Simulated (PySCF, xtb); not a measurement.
C₆H₁₁N₂, SMILES CC(C)(C)N=CC=[N] (connectivity only; charge and spin as stated), charge -1, multiplicity 1.

GFN2-xTB in xtb at its own geometry gives an orbital gap of 0.14 eV.

Coordinates come from a B3LYP-D3(BJ)/def2-SVPD optimisation. The spin state was assumed, not searched. The isomer is the one that the SMILES or the coordinates give; other isomers of the formula were not compared. One conformer was computed; it need not be the lowest.

Problem. What does PBE/def2-SVPD (PySCF) give? (The exact figures need the calculation; the answer reports its results.)

Solution. gap 0.56 eV (levels 1.93 and 2.49 eV).
